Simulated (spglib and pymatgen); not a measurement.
# NdMgSi₂: a form to analyse

Here is the system:

```
CELL_PARAMETERS angstrom
     -2.12981     2.12981    18.32729
      2.12981    -2.12981    18.32729
      2.12981     2.12981   -18.32729
ATOMIC_POSITIONS crystal
  Nd 0.32771 0.82771 0.50000
  Nd 0.57771 0.57771 0.00000
  Nd 0.42229 0.42229 0.00000
  Nd 0.17229 0.67229 0.50000
  Mg 0.75000 0.75000 0.00000
  Mg 0.50000 0.00000 0.50000
  Mg 0.00000 0.50000 0.50000
  Mg 0.25000 0.25000 0.00000
  Si 0.70212 0.20212 0.50000
  Si 0.95212 0.95212 0.00000
  Si 0.04788 0.04788 0.00000
  Si 0.79788 0.29788 0.50000
  Si 0.88927 0.88927 0.00000
  Si 0.63927 0.13927 0.50000
  Si 0.86073 0.36073 0.50000
  Si 0.11073 0.11073 0.00000
```

Question: Reduce this cell to its standard setting and name the space group.

Answer: Tetragonal, point group 4/mmm, Pearson symbol tI32; the primitive cell holds 16 atoms. Sites, in one of the equivalent choices of origin:

Space group I4₁/amd, origin choice 1 (No. 141); a = b = 4.2596 Å, c = 36.6546 Å, α = β = γ = 90.00°

```
atom  site  symmetry       x       y       z
----  ----  --------  ------  ------  ------
Nd      8e      2mm.  0.0000  0.0000  0.4223
Mg      8e      2mm.  0.0000  0.0000  0.2500
Si      8e      2mm.  0.0000  0.0000  0.0479
Si      8e      2mm.  0.0000  0.0000  0.1107
```

The structure is the DFT-relaxed one (GGA, GGA+U or r2SCAN) of Materials Project entry mp-568049. Analysis: spglib and pymatgen, 0.01 Å.
